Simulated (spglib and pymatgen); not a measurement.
```yaml
crystal:
  lattice:
    - [7.05106, 0.00000, 0.00000]
    - [0.00000, 4.92129, 0.00000]
    - [0.00000, 0.00000, 8.82329]
  atoms:
    - { symbol: Ho, position: [0.48799, 0.25000, 0.17521] }
    - { symbol: Ho, position: [0.51201, 0.75000, 0.82479] }
    - { symbol: Ho, position: [0.01201, 0.75000, 0.67521] }
    - { symbol: Ho, position: [0.98799, 0.25000, 0.32479] }
    - { symbol: Ho, position: [0.64765, 0.75000, 0.41691] }
    - { symbol: Ho, position: [0.35235, 0.25000, 0.58309] }
    - { symbol: Ho, position: [0.85235, 0.25000, 0.91691] }
    - { symbol: Ho, position: [0.14765, 0.75000, 0.08309] }
    - { symbol: Au, position: [0.25772, 0.25000, 0.90413] }
    - { symbol: Au, position: [0.74228, 0.75000, 0.09587] }
    - { symbol: Au, position: [0.24228, 0.75000, 0.40413] }
    - { symbol: Au, position: [0.75772, 0.25000, 0.59587] }
```

Problem. Compute the reciprocal basis b1, b2, b3 (a_i·b_j = 2π δ_ij).

Solution. rows in 1/Å:
```
0.8911  0.0000  0.0000
0.0000  1.2767  0.0000
0.0000  0.0000  0.7121
```

Zone volume 0.8102 Å⁻³.

Problem. Reduce the Γ-centred 5×7×4 Monkhorst–Pack mesh by symmetry and time reversal: how many points are left?

Solution. 36 of 140.

Structure: Materials Project mp-30385, relaxed with DFT. Worked out with spglib and pymatgen to 0.01 Å.
